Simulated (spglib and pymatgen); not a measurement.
The cell below is in an arbitrary setting: basis, origin, orientation and order of atoms are not standard.

```cif
data_Bi4K4P8Se24
_chemical_formula_sum 'Bi4 K4 P8 Se24'
_space_group_name_H-M_alt 'P 1'
_space_group_IT_number 1
_cell_length_a 14.64160
_cell_length_b 12.48627
_cell_length_c 16.12044
_cell_angle_alpha 119.636
_cell_angle_beta 47.978
_cell_angle_gamma 148.517
loop_
_space_group_symop_operation_xyz
  'x, y, z'
loop_
_atom_site_label
_atom_site_type_symbol
_atom_site_fract_x
_atom_site_fract_y
_atom_site_fract_z
_atom_site_occupancy
Bi1 Bi 0.50568 0.76464 0.57960 1
Bi2 Bi 0.47188 0.30704 0.91420 1
Bi3 Bi 0.17108 0.50624 0.41420 1
Bi4 Bi 0.80648 0.56544 0.07960 1
K1 K 0.03638 0.35854 0.11200 1
K2 K 0.76658 0.03854 0.88180 1
K3 K 0.21098 0.03314 0.61200 1
K4 K 0.94118 0.71314 0.38180 1
P1 P 0.91468 0.89594 0.94520 1
P2 P 0.21148 0.70434 0.92960 1
P3 P 0.57688 0.67814 0.06420 1
P4 P 0.31128 0.92414 0.04860 1
P5 P 0.06288 0.17574 0.54860 1
P6 P 0.40068 0.39354 0.42960 1
P7 P 0.76608 0.36734 0.56420 1
P8 P 0.66628 0.14754 0.44520 1
Se1 Se 0.49148 0.50134 0.54540 1
Se2 Se 0.54808 0.34244 0.68840 1
Se3 Se 0.99118 0.96224 0.05730 1
Se4 Se 0.91398 0.70364 0.82340 1
Se5 Se 0.43108 0.23084 0.30540 1
Se6 Se 0.98638 0.10944 0.43650 1
Se7 Se 0.42948 0.72924 0.80540 1
Se8 Se 0.54648 0.84084 0.18840 1
Se9 Se 0.09638 0.17154 0.86870 1
Se10 Se 0.88908 0.39894 0.04540 1
Se11 Se 0.79278 0.28484 0.63370 1
Se12 Se 0.41118 0.40324 0.13370 1
Se13 Se 0.18478 0.78684 0.86010 1
Se14 Se 0.08848 0.67274 0.44840 1
Se15 Se 0.56638 0.66844 0.36010 1
Se16 Se 0.36558 0.83664 0.55730 1
Se17 Se 0.06698 0.87144 0.17040 1
Se18 Se 0.33998 0.85894 0.12510 1
Se19 Se 0.48608 0.57034 0.94840 1
Se20 Se 0.88118 0.90014 0.62510 1
Se21 Se 0.63758 0.21274 0.36870 1
Se22 Se 0.91058 0.20024 0.32340 1
Se23 Se 0.06358 0.36804 0.67040 1
Se24 Se 0.61198 0.23504 0.93650 1
```

### Question
What is the symmetry of this crystal? Give space group, standard cell and sites.

### Answer
Monoclinic, point group 2/m, Pearson symbol mP40; the primitive cell holds 40 atoms. Sites, in one of the equivalent choices of origin:

Space group P2₁/c (No. 14); a = 12.4863 Å, b = 7.6465 Å, c = 12.5794 Å, α = 90.00°, β = 111.03°, γ = 90.00°

```
atom  site  symmetry       x       y       z
----  ----  --------  ------  ------  ------
K       4e         1  0.4100  0.4127  0.1349
Bi      4e         1  0.1208  0.6504  0.3327
P       4e         1  0.2369  0.9054  0.1827
P       4e         1  0.2359  0.1242  0.3017
Se      4e         1  0.1661  0.0017  0.4235
Se      4e         1  0.4063  0.2294  0.3782
Se      4e         1  0.6643  0.1988  0.2015
Se      4e         1  0.1136  0.3128  0.1896
Se      4e         1  0.3058  0.9992  0.0585
Se      4e         1  0.0582  0.8092  0.1132
```

The structure is the DFT-relaxed one (GGA, GGA+U or r2SCAN) of Materials Project entry mp-569435. (spglib and pymatgen; tolerance 0.01 Å.)
